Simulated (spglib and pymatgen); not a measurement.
Space group P-31c (No. 163); a = 5.100 Å, b = 5.100 Å, c = 9.637 Å, α = 90.00°, β = 90.00°, γ = 120.00°

```json
[
 {"atom": "Li", "site": "2c", "symmetry": "3.2", "x": "0.3333", "y": "0.6667", "z": "0.2500"},
 {"atom": "Cd", "site": "2b", "symmetry": "-3..", "x": "0.0000", "y": "0.0000", "z": "0.0000"},
 {"atom": "Co", "site": "2d", "symmetry": "3.2", "x": "0.6667", "y": "0.3333", "z": "0.2500"},
 {"atom": "F", "site": "12i", "symmetry": "1", "x": "0.3718", "y": "0.0239", "z": "0.1403"}
]
```

In the conventional cell, repeated periodically, the Cd atom at (0.0000, 0.0000, 0.0000) of the first cell is removed; no atom relaxes.

Problem. Give the symmetry of the changed crystal and its independent sites.

Solution. Trigonal, point group -3 (order 6, from 12), Pearson symbol hP17. Geometry alone; nothing is said of energy. Sites in one of the equivalent settings:

Space group P-3 (No. 147); a = b = 5.1003 Å, c = 9.6371 Å, α = β = 90.00°, γ = 120.00°

```
atom  site  symmetry       x       y       z
----  ----  --------  ------  ------  ------
Li      2d       3..  0.3333  0.6667  0.2500
Cd      1b      -3..  0.0000  0.0000  0.5000
Co      2d       3..  0.6667  0.3333  0.2500
F       6g         1  0.0239  0.3718  0.6403
F       6g         1  0.3718  0.0239  0.1403
```

Coordinates from mp-558057 of the Materials Project (computed, not measured). (spglib and pymatgen; tolerance 0.01 Å.)
